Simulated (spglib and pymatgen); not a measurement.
HoBiTe$_{3}$ structure problem

The cell below is in an arbitrary setting: basis, origin, orientation and order of atoms are not standard.

```yaml
crystal:
  lattice:
    - [0.00000, 0.00000, 31.70638]
    - [0.00000, 2.53886, 21.13759]
    - [-2.19871, 1.26943, -21.13759]
  atoms:
    - { symbol: Bi, position: [0.74156, 0.69927, 0.30820] }
    - { symbol: Ho, position: [0.53860, 0.69927, 0.30820] }
    - { symbol: Te, position: [0.92265, 0.69927, 0.30820] }
    - { symbol: Te, position: [0.35450, 0.69927, 0.30820] }
    - { symbol: Te, position: [0.14438, 0.69927, 0.30820] }
```

What is the symmetry of this crystal? Give space group, standard cell and sites.

Trigonal, point group 3m, Pearson symbol hR5; the primitive cell holds 5 atoms. Sites, in one of the equivalent choices of origin:

Space group R3m, hexagonal axes (No. 160); a = b = 4.3974 Å, c = 31.7064 Å, α = β = 90.00°, γ = 120.00°

| atom | site | symmetry | x | y | z |
|---|---|---|---|---|---|
| Ho | 3a | 3m | 0.0000 | 0.0000 | 0.6017 |
| Bi | 3a | 3m | 0.0000 | 0.0000 | 0.3988 |
| Te | 3a | 3m | 0.0000 | 0.0000 | 0.2177 |
| Te | 3a | 3m | 0.0000 | 0.0000 | 0.7858 |
| Te | 3a | 3m | 0.0000 | 0.0000 | 0.9960 |

The structure is the DFT-relaxed one (GGA, GGA+U or r2SCAN) of Materials Project entry mp-1223843. Analysis: spglib and pymatgen, 0.01 Å.
